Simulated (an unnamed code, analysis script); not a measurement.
## TiAu: E(M) from dE/dM

For TiAu, rebuild E(M) from the holding fields alone, and find where a free run should settle.

Calculated with the unnamed code; PBE, PAW set soft_2.

## (1) The structure

The structure is orthorhombic, space group Pmma (No. 51). The conventional cell has a = 4.615 Å, b = 2.955 Å, c = 4.948 Å, α = 90.00°, β = 90.00°, γ = 90.00°. Nearest to Ti lie 8 Au at 2.83 to 2.90 Å and 4 Ti at 2.91 to 2.96 Å. Nearest to Au lie 8 Ti at 2.83 to 2.90 Å and 4 Au at 2.89 to 2.96 Å. Farther neighbours are not listed.

As a file:

```cif
data_structure
_symmetry_space_group_name_H-M 'Pmma'
_symmetry_Int_Tables_number 51
_cell_length_a 4.6151
_cell_length_b 2.9552
_cell_length_c 4.9475
_cell_angle_alpha 90.000
_cell_angle_beta 90.000
_cell_angle_gamma 90.000
_cell_volume 67.48
loop_
_atom_site_label
_atom_site_type_symbol
_atom_site_symmetry_multiplicity
_atom_site_Wyckoff_symbol
_atom_site_fract_x
_atom_site_fract_y
_atom_site_fract_z
_atom_site_occupancy
Ti1 Ti 2 e 0.25000 0.00000 0.82019 1
Au1 Au 2 f 0.25000 0.50000 0.32411 1
```

The cell comes from the Materials Project, a database of computed structures, and the real compound, where it exists, may take another one.

The cell of this run holds 4 atoms, 2 of them with a starting moment; values «a cell» refer to the cell of the run in question.

## (2) One of the runs

File input.yaml:

```yaml
crystal:
  lattice:
    - [4.61507137, 0.0, 0.0]
    - [0.0, 2.9551944, 0.0]
    - [0.0, 0.0, 4.947513]
  atoms:
    - { symbol: Ti, position: [0.25, 0.0, 0.82019051], spin: 0.1665 }
    - { symbol: Ti, position: [0.75, 0.0, 0.17980949], spin: 0.1665 }
    - { symbol: Au, position: [0.25, 0.5, 0.32411048] }
    - { symbol: Au, position: [0.75, 0.5, 0.67588952] }
magnetization:
  spin_polarized: true
  initial_magnetization: 0.333
  spin_locking: { lock_magnetization: hard }
kpoints:
  mp_grid: { grid: [9, 13, 8] }
hamiltonian:
  xc: pbe
scf:
  occupations: { method: fermi_dirac, width: 0.05 }
  max_iter: 120
  convergence: { dr2_threshold: 1.0e-08 }
basis:
  ecutwfc: 420.0
```

Command:

```bash
> dft run input.yaml --threads 1 --pin off --max-ram 2560MiB --backend cpu --events-out ev --progress --plain --runs-dir out
```

Numbers of over 12 decimals in the logs are rounded to 6 here.

Output:

```text
Engine: dft, aarch64-unknown-linux-gnu
Pseudopotentials: kind: paw
Pseudopotential: Ti, paw, valence charge 12, recommended cutoff 420 eV (normal), Ti.paw
Pseudopotential: Au, paw, valence charge 19, recommended cutoff 420 eV (normal), Au.paw
Functional definition: PBE
  parameter kappa = 0.804
  parameter beta = 0.066725
  exchange = pbe_x(kappa = kappa, mu = beta*pi^2/3)
[...]
E_nonlocal   = 157.747614
  E_hartree    = 2238.246129
  E_xc         = -653.566977
  E_vxc        = -797.938925  (∫ρ·V_xc dr)
  E_paw        = -21504.369727  (= ΣΔE_a)
  E_vpaw       = -1058.923205  (= ΣTr[D̂ρ^β])
  E_aug_tail   = 0.003122  (compensation charges beyond the density's cutoff)
  E_ewald      = -7985.895738
  E_smearing   = -0.040134  (= −TS)
  E_closure    = -0.000000  (closes the sum)
  Σ components = -31299.535656   (vs F -31299.535656, Δ=0.00e0)
[key lines of the parts left out:]
SCF converged after 13 iterations
Magnetization: 0.3330 μB (31.1665 up, 30.8335 down)
Free energy (F): -31299.535656 eV
Fermi energy:    17.684020 (↑ 17.621044, ↓ 17.746995) eV
```

It took 59 s on 1 thread of Arm Neoverse V2, shared host; peak memory 0.81 GiB.

## (3) The table

The runs differ in the fixed total moment M alone. Energies count from a run without spin. The field is B = (E_F↑ − E_F↓)/2μB.

| M (μB a cell) | E (meV a cell) | B (T) |
| --- | --- | --- |
| 0.333 | -19.24 | -1088 |
| 0.667 | -41.26 | -1151 |
| 1 | -61.50 | -932 |
| 1.333 | -79.20 | -952 |
| 1.667 | -96.28 | -670 |
| 2 | ? | 499 |
| 2.333 | -76.71 | 1761 |
| 2.667 | -31.91 | 2876 |
| 3 | 34.28 | 3991 |

Wanted: E at M = 2 μB.

## (4) The relation

Moving δN electrons from the down to the up channel costs (E_F↑ − E_F↓) δN and raises M by 2 μB δN, so dE/dM = (E_F↑ − E_F↓)/2μB = B, and one tesla is 0.05788 meV per μB. Between neighbours the trapezoid rule gives ΔE ≈ ½ (B₁ + B₂) ΔM × 0.05788:

| from M | to M | ΔE by the rule (meV) | ΔE of the runs (meV) |
| --- | --- | --- | --- |
| 0.333 | 0.667 | -21.65 | -22.02 |
| 0.667 | 1 | -20.08 | -20.24 |
| 1 | 1.333 | -18.16 | -17.71 |
| 1.333 | 1.667 | -15.68 | -17.08 |
| 1.667 | 2 | -1.65 | ? |
| 2 | 2.333 | 21.78 | ? |
| 2.333 | 2.667 | 44.82 | 44.80 |
| 2.667 | 3 | 66.18 | 66.19 |

So E(2) ≈ -96.28 + ½ × (-670 + 499) × 0.333 × 0.05788 = -97.93 meV.

## (5) Where the field vanishes

B changes sign from negative to positive between 1.667 and 2 μB, a minimum of E. Linear interpolation puts B = 0 at M = 1.667 + 670 × 0.333 / 1168 = 1.86 μB.

## (6) Results

```yaml
predicted_energy: -97.9 meV
computed_energy: -99.0 meV
moment_at_b_0_by_hand_and_by_a_free_run: 1.86 and 1.88 μB
```

In words: The rule predicts -97.93 meV, and the run gave -98.96 meV; the trapezoid rule takes B as linear between the points. A free run settled at 1.88 μB, against 1.86 μB by hand. From M = 0, with E = 0 and B = 0, the rule would give -10 meV at the first row against -19.2, so these runs don't join the state without spin smoothly. Only parallel starts were used; spin–orbit coupling and spin fluctuations are left out. Energies are free energies at a smearing of 0.05 eV, and with partly filled levels differences shift, at times strongly, as the smearing goes to zero.

[Logs and program files are shortened in this print: banners, set-up blocks, solver, clock and traceback lines can be left out without a mark of their own.]

[Logs are printed without paths, hosts, clocks, repeated set-up lines and the standing remarks that a program may print on its own settings, such as how far it seeks lower states.]

[Hosts, paths, dates, database ids (printed as entryN), source tags and the programs' standing remarks are cut or masked in the printed files.]
